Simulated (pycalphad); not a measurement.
# Effect of Zn content in Mg-Zn-Cu

CALPHAD calculation (pycalphad, COST 507 light-alloy database (1999)), 1 atm. The database dates from 1999; later assessments differ in places, in temperatures and in the compounds included. Phase fractions are per mole of atoms.

| alloy | liquidus (K) | first solid | solidus (K) | phases at 510 K |
|---|---|---|---|---|
| Mg-3.74Zn-1.51Cu (at.%) | 881 | hcp | 712 | hcp 0.93, LAVES_C15 0.07 |
| Mg-7.49Zn-1.51Cu (at.%) | 848 | hcp | 662 | hcp 0.88, LAVES_C36 0.11, MGZN 0.01 |
| Mg-11.23Zn-1.51Cu (at.%) | (withheld) | hcp | (withheld) | (withheld) |

What belongs in the gaps?


- Mg-11.23Zn-1.51Cu (at.%), liquidus (K): 814
- Mg-11.23Zn-1.51Cu (at.%), solidus (K): 642
- Mg-11.23Zn-1.51Cu (at.%), phases at 510 K: hcp 0.78, MGZN 0.20, LAVES_C36 0.02

Database names, with the compositions (at.%) that they take in these runs: LAVES_C15: Zn 40-45 Mg 33 Cu 22-26; LAVES_C36: Zn 50-54 Mg 33 Cu 12-17; MGZN: Mg 48 Zn 46 Cu 6.
